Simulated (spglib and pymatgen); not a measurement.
Space group P4₂/mnm (No. 136); a = b = 6.521 Å, c = 6.613 Å, α = β = γ = 90.00°

| atom | site | symmetry | x | y | z |
|---|---|---|---|---|---|
| Ga | 4c | 2/m.. | 0.0000 | 0.5000 | 0.0000 |
| Ga | 8j | ..m | 0.1378 | 0.1378 | 0.2416 |
| Ir | 4f | m.2m | 0.3397 | 0.3397 | 0.0000 |

The cell is strained by +2 % along [111]; perpendicular directions and fractional coordinates are kept.

**Question.** What space group results, and how do the sites split?

**Answer.** Monoclinic, point group 2/m (order 4, from 16), Pearson symbol mS32. Sites in one of the equivalent settings:

Space group C2/m (No. 12); a = 9.3442 Å, b = 9.2220 Å, c = 6.6581 Å, α = 90.00°, β = 91.07°, γ = 90.00°

```tsv
atom	site	symmetry	x	y	z
Ga	4f	-1	0.2500	0.2500	0.5000
Ga	4e	-1	0.2500	0.2500	0.0000
Ga	8j	1	0.0000	0.3622	0.2584
Ga	4i	m	0.1378	0.0000	0.7584
Ga	4i	m	0.1378	0.0000	0.2416
Ir	4h	2	0.5000	0.3397	0.5000
Ir	4i	m	0.3397	0.0000	0.0000
```

Coordinates from mp-1189634 of the Materials Project (computed, not measured). By spglib and pymatgen, symprec 0.01 Å.
